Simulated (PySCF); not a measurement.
Gas-phase reaction: SiH3 + CH = CH3SiH

Energies from PySCF, thermal terms from the rigid-rotor harmonic-oscillator model, ideal gas at 1 bar. † marks an energy on the PBE0/def2-TZVP geometry and frequencies; other levels use their own. 6-31G* has spherical d functions here. Open shells (unrestricted): SiH3 (multiplicity 2), CH (multiplicity 2, electronic degeneracy 4); the rest are closed-shell singlets. Spin-orbit splitting is ignored; it lowers the true energy and changes the entropy of CH. B3LYP is the form with VWN-RPA correlation. CH3SiH: computed as isolated molecules; such fragments, hydroxides, amides, oligomers or adducts are transient or little studied in the gas. The harmonic model lacks anharmonicity and excited electronic states, which grow with temperature; levels with a mode under 35 cm⁻¹ are left out. Internal rotation in CH3SiH is treated as a harmonic vibration of one conformer, which makes the entropy rough. Warning, spin contamination: CH (B3LYP/def2-TZVP†, BLYP/def2-TZVP†).

ΔH° and ΔS° at 298 K: B3LYP/6-31G* -575 kJ, -141 J/K; B3LYP/def2-TZVP† -565 kJ, -139 J/K; BLYP/def2-TZVP† -563 kJ, -139 J/K.

### Question
With the heat capacities included, give log10 K (1 bar) at 600, 800, 1400, 1600, 1800 K from B3LYP/6-31G*, B3LYP/def2-TZVP†, BLYP/def2-TZVP†.

### Answer
| T (K) | B3LYP/6-31G* | B3LYP/def2-TZVP† | BLYP/def2-TZVP† |
|---|---|---|---|
| 600 | 42.6 | 41.8 | 41.7 |
| 800 | 30.1 | 29.5 | 29.4 |
| 1400 | 13.9 | 13.6 | 13.6 |
| 1600 | 11.2 | 11.0 | 10.9 |
| 1800 | 9.1 | 9.0 | 8.9 |
